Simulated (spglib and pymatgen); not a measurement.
## P: a form to analyse

Space group P-1 (No. 2); a = 7.4079 Å, b = 11.9046 Å, c = 12.6297 Å, α = 104.30°, β = 106.16°, γ = 99.07°

```
atom  site  symmetry       x       y       z
----  ----  --------  ------  ------  ------
P       2i         1  0.7334  0.3305  0.1503
P       2i         1  0.0207  0.5218  0.7284
P       2i         1  0.0119  0.4149  0.8478
P       2i         1  0.2345  0.7271  0.2766
P       2i         1  0.2724  0.8453  0.1728
P       2i         1  0.4682  0.0223  0.7015
P       2i         1  0.4980  0.0731  0.1694
P       2i         1  0.7358  0.2296  0.2734
P       2i         1  0.5486  0.4836  0.3396
P       2i         1  0.1445  0.4194  0.6011
P       2i         1  0.1982  0.2635  0.6586
P       2i         1  0.1105  0.8274  0.4061
P       2i         1  0.1041  0.9972  0.3692
P       2i         1  0.4158  0.0829  0.4327
P       2i         1  0.3267  0.2253  0.3640
P       2i         1  0.6160  0.3350  0.4032
P       2i         1  0.4719  0.3941  0.1530
P       2i         1  0.2406  0.3187  0.8449
P       2i         1  0.0521  0.9526  0.1793
P       2i         1  0.2242  0.1274  0.1752
P       2i         1  0.4774  0.5469  0.0820
```

Primitive lattice vectors (Å):
```
 7.4079   0.0000   0.0000
-1.8774  11.7556   0.0000
-3.5144  -3.7204  11.5463
```

Give the reciprocal lattice vectors (with 2π) and the volume of the Brillouin zone.

rows in 1/Å:
```
0.8482  0.1355  0.3018
0.0000  0.5345  0.1722
0.0000  0.0000  0.5442
```

Zone volume 0.2467 Å⁻³.

How many irreducible k-points remain of a Γ-centred 8×4×4 mesh, with time reversal?

68 of 128.

Coordinates from mp-1198724 of the Materials Project (computed, not measured). By spglib and pymatgen, symprec 0.01 Å.
